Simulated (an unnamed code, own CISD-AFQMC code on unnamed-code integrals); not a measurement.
H2Al, SMILES `[AlH2-]` (lower singlet) (charge -1, multiplicity 1). This singlet lies 0.59 eV below the relaxed triplet at the level composite: frozen-core CCSD(T) with HF/aug-cc-pV5Z and the correlation energy extrapolated as X^-3 from aug-cc-pVQZ and aug-cc-pV5Z, plus CCSDT(Q) minus CCSD(T) in aug-cc-pVTZ // B3LYP-D3(BJ)/def2-TZVPD (unnamed code).

Cartesian coordinates (Å):
```xyz
3

Al    -0.0023     0.7756     0.0000
H     -1.2345    -0.3913     0.0000
H      1.2367    -0.3843     0.0000
```
Charge -1, spin multiplicity 1.

Frozen-core energies in aug-cc-pVDZ from the unnamed code at a geometry from B3LYP-D3(BJ)/def2-TZVPD; the HF reference has <S^2> = 0.00 (restricted, and unstable towards unrestricted orbitals) and the T1 diagnostic is 0.017.

```
level  energy (Ha)
-----  -----------
HF      -243.02725
MP2     -243.11197
CCSD    -243.13977
```

Question: Estimate the energies of CCSD(T), CCSDT, CCSDT(Q), phaseless AFQMC, CISD trial (own CISD-AFQMC code on the unnamed code integrals; ±0.13 mHa) and full CI, and give each level's error against full CI.

Answer: 
```tsv
level	energy (Ha)	error against full CI (mHa)
MP2	-243.11197	31.42
CCSD	-243.13977	3.62
CCSD(T)	-243.14246	0.93
CCSDT	-243.14323	0.15
CCSDT(Q)	-243.14336	0.03
phaseless AFQMC, CISD trial (own CISD-AFQMC code on the unnamed code integrals; ±0.13 mHa)	-243.14333	0.06
full CI	-243.14339	0.00
```
